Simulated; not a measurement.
F3Gd (SMILES [F][Gd]([F])[F]), multiplicity 8, at a GFN2-xTB geometry (such geometries of metal compounds can be far from the true shape) (core potentials on Gd). Base run: BLYP/def2-SVP.

Geometry (Å):
```xyz
4

Gd     0.1609    -0.1918    -0.3522
F     -1.7258    -0.0527     0.7351
F     -0.6534     1.7417     0.2477
F      1.2350    -0.3248     1.5218
```
Charge 0, spin multiplicity 8.
Orbitals are unrestricted.
All else is at the program's defaults.
Base energy -1064.93931 Eh.

Each row names what was changed in the base input (with any setting that the change needs).

```json
[
 {"change": "base", "ΔE vs base (kcal/mol)": "0.000", "outcome": "converged"},
 {"change": "fitting.mean_field = cc-pVTZ-JKFIT", "ΔE vs base (kcal/mol)": "-", "outcome": "input refused"},
 {"change": "point_charge = charge:-1.0 position_ang:4.5696, -0.5095, 0.4907", "ΔE vs base (kcal/mol)": "-8.01", "outcome": "converged"},
 {"change": "forces = on", "ΔE vs base (kcal/mol)": "0.000", "outcome": "converged"},
 {"change": "fitting.mean_field = def2-universal-JKFIT", "ΔE vs base (kcal/mol)": "-0.042", "outcome": "converged"},
 {"change": "lower_state_search = off", "ΔE vs base (kcal/mol)": "0.000", "outcome": "converged"},
 {"change": "point_charge = charge:0.5 position_ang:2.6097, -2.4489, 3.3951", "ΔE vs base (kcal/mol)": "-5.55", "outcome": "converged"},
 {"change": "lower_state_search = full", "ΔE vs base (kcal/mol)": "0.000", "outcome": "converged"},
 {"change": "final_grid = 6, 12, 29", "ΔE vs base (kcal/mol)": "-0.003", "outcome": "converged"},
 {"change": "lower_state_search = light", "ΔE vs base (kcal/mol)": "0.000", "outcome": "converged"},
 {"change": "final_grid = 4, 8, 17", "ΔE vs base (kcal/mol)": "-0.070", "outcome": "converged"}
]
```

- fitting.mean_field = cc-pVTZ-JKFIT: ended with `Error: cc-pvtz-jkfit.bse: the basis set cc-pVTZ-JKFIT has no functions for Gd`
